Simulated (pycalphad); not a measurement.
Source of the numbers: pycalphad with the COST 507 light-alloy database (1999); pressure 1 atm. These are 1990s assessments: newer ones move some temperatures and phases.

How does the equilibrium phase assembly of Zr-0.403Sn (wt.%) change on cooling from 2000 K to 500 K?


```tsv
T (K)	phases above	phases below
1145.4	bcc	bcc + hcp
1142.4	bcc + hcp	hcp
813.3	hcp	hcp + SNZR4
```
Changes were sought between steps of 75 K, so a narrower field can be missed. At the top of the range, 2000 K, the alloy is not yet fully liquid: it holds bcc.

Database names, with the compositions (at.%) that they take in these runs: SNZR4: Zr 80 Sn 20.
